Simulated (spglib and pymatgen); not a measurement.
Space group Pm-3n (No. 223); a = 6.7059 Å, b = 6.7059 Å, c = 6.7059 Å, α = 90.00°, β = 90.00°, γ = 90.00°

```json
[
 {"atom": "Sm", "site": "2a", "symmetry": "m-3.", "x": "0.0000", "y": "0.0000", "z": "0.0000"},
 {"atom": "Pd", "site": "6d", "symmetry": "-4m.2", "x": "0.0000", "y": "0.2500", "z": "0.5000"},
 {"atom": "S", "site": "8e", "symmetry": ".32", "x": "0.2500", "y": "0.2500", "z": "0.2500"}
]
```

Problem. How many optical modes are there at Γ, of which symmetry, and which show in IR and Raman spectra?

Solution. Point group m-3m, 16 atoms in the primitive cell, 48 modes. Γ = 2A2g + 2Eg + 3T1g + 2T2g + A2u + Eu + 5T1u + 3T2u. Acoustic: T1u. IR active: 4T1u. Raman active: 2Eg + 2T2g. Silent: 2A2g + 3T1g + A2u + Eu + 3T2u. (Labels as in phonopy's character tables, standard setting.)

The structure is the DFT-relaxed one (GGA, GGA+U or r2SCAN) of Materials Project entry mp-1106349. Worked out with spglib and pymatgen to 0.01 Å.
